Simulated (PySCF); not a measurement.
Gas-phase reaction: 3 Br2 + 2 trisilylamine = 3 SiH2Br2 + 2 N + 3 SiH4

Method: PySCF energies plus ideal-gas RRHO corrections (1 bar). † marks an energy on the PBE0/def2-TZVP geometry and frequencies. MP2 freezes the core. Open shells (unrestricted): N (multiplicity 4); the rest are closed-shell singlets. Br: all electrons, no relativistic terms. MP2 isn't extrapolated to the basis-set limit.

MP2/def2-SVP† gives ΔH°(298 K) = 368 kJ.

Problem. What do PBE0/def2-SVP†, BLYP/def2-TZVP†, LDA/def2-TZVP† give?

Solution. PBE0/def2-SVP†: 469 kJ; BLYP/def2-TZVP†: 556 kJ; LDA/def2-TZVP†: 782 kJ. For scale, ΔH°(298 K) is 368 kJ at this level, 529 kJ at ωB97M-V/def2-TZVP†, and runs from -118 to 782 kJ over the 17 levels computed.
